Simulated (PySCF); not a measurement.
Gas-phase reaction: AlH3 + HCl = AlH2Cl + 2 H

Computed with PySCF and rigid-rotor harmonic-oscillator thermochemistry at 1 bar. † marks an energy on the PBE0/def2-TZVP geometry and frequencies; other levels use their own. CCSD(T) freezes the core. 6-31G* has spherical d functions here. Open shells (unrestricted): H (multiplicity 2); the rest are closed-shell singlets. B3LYP is the form with VWN-RPA correlation. AlH3, AlH2Cl: computed as isolated molecules; such fragments, hydroxides, amides, oligomers or adducts are transient or little studied in the gas. CCSD(T) isn't extrapolated to the basis-set limit; its ΔH°(298 K) is 265.1 kJ in def2-SVP and 281.8 kJ in def2-TZVPP. The harmonic model lacks anharmonicity and excited electronic states, which grow with temperature; levels with a mode under 35 cm⁻¹ are left out.

ΔH° and ΔS° at 298 K: B3LYP/6-31G* 278 kJ, 88 J/K; B3LYP/def2-TZVP† 287 kJ, 88 J/K; CCSD(T)/def2-TZVPP† 282 kJ, 88 J/K; PBE/def2-SVP 256 kJ, 88 J/K; PBE/def2-TZVP† 264 kJ, 88 J/K.

With the heat capacities included, give log10 K (1 bar) at 500, 800, 1000, 1400, 1800 K from B3LYP/6-31G*, B3LYP/def2-TZVP†, CCSD(T)/def2-TZVPP†, PBE/def2-SVP, PBE/def2-TZVP†.


```json
[
 {"T (K)": "500", "B3LYP/6-31G*": "-24.3", "B3LYP/def2-TZVP†": "-25.3", "CCSD(T)/def2-TZVPP†": "-24.7", "PBE/def2-SVP": "-22.0", "PBE/def2-TZVP†": "-22.9"},
 {"T (K)": "800", "B3LYP/6-31G*": "-13.2", "B3LYP/def2-TZVP†": "-13.7", "CCSD(T)/def2-TZVPP†": "-13.4", "PBE/def2-SVP": "-11.8", "PBE/def2-TZVP†": "-12.2"},
 {"T (K)": "1000", "B3LYP/6-31G*": "-9.4", "B3LYP/def2-TZVP†": "-9.9", "CCSD(T)/def2-TZVPP†": "-9.6", "PBE/def2-SVP": "-8.3", "PBE/def2-TZVP†": "-8.7"},
 {"T (K)": "1400", "B3LYP/6-31G*": "-5.0", "B3LYP/def2-TZVP†": "-5.3", "CCSD(T)/def2-TZVPP†": "-5.1", "PBE/def2-SVP": "-4.2", "PBE/def2-TZVP†": "-4.5"},
 {"T (K)": "1800", "B3LYP/6-31G*": "-2.5", "B3LYP/def2-TZVP†": "-2.8", "CCSD(T)/def2-TZVPP†": "-2.6", "PBE/def2-SVP": "-1.9", "PBE/def2-TZVP†": "-2.1"}
]
```
